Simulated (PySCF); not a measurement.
Gas-phase reaction: C₆H₆ + H₂ ⇌ 2 C₃H₄ (allene)

Computed with PySCF and rigid-rotor harmonic-oscillator thermochemistry at 1 bar. 'Table' is the NASA 1993 thermochemical table (part measured, part estimated). † marks an energy on the PBE0/def2-TZVP geometry and frequencies. MP2 freezes the core. All species are closed-shell singlets. MP2 isn't extrapolated to the basis-set limit; its ΔH°(298 K) is 349.6 kJ in def2-SVP and 339.4 kJ in def2-TZVPP. The harmonic model lacks anharmonicity and excited electronic states, which grow with temperature; levels with a mode under 35 cm⁻¹ are left out.

log10 K (1 bar standard state):

| T (K) | table | M06-2X/def2-TZVP† | MP2/def2-SVP† | PBE0/def2-SVP† |
|---|---|---|---|---|
| 600 | -21.4 | -20.6 | -25.9 | -23.5 |
| 800 | -14.9 | -14.3 | -18.3 | -16.5 |
| 1000 | -11.1 | -10.6 | -13.8 | -12.3 |
| 1200 | -8.5 | -8.1 | -10.8 | -9.5 |
| 2500 | -1.9 | -1.7 | -3.0 | -2.4 |
Ten kJ in ΔG° is worth 0.87 decades in K at 600 K and 0.21 at 2500 K.
